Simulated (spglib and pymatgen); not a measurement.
The cell below is in an arbitrary setting: basis, origin, orientation and order of atoms are not standard.

```
CELL_PARAMETERS angstrom
      7.64570     4.00668    -0.34659
     -2.49276     2.48934    -2.07814
      7.05418     3.39382     3.65389
ATOMIC_POSITIONS crystal
  I  0.34288 0.14554 0.80933
  I  0.67621 0.97735 0.97447
  Tm 0.00954 0.06144 0.39190
```

What is the symmetry of this crystal? Give space group, standard cell and sites.

Trigonal, point group -3m, Pearson symbol hP3, CdI2 type structure; the primitive cell holds 3 atoms. Sites, in one of the equivalent choices of origin:

Space group P-3m1 (No. 164); a = 4.0902 Å, b = 4.0902 Å, c = 7.6093 Å, α = 90.00°, β = 90.00°, γ = 120.00°

```json
[
 {"atom": "Tm", "site": "1a", "symmetry": "-3m.", "x": "0.0000", "y": "0.0000", "z": "0.0000"},
 {"atom": "I", "site": "2d", "symmetry": "3m.", "x": "0.3333", "y": "0.6667", "z": "0.2492"}
]
```

Coordinates from mp-29671 of the Materials Project (computed, not measured). Worked out with spglib and pymatgen to 0.01 Å.
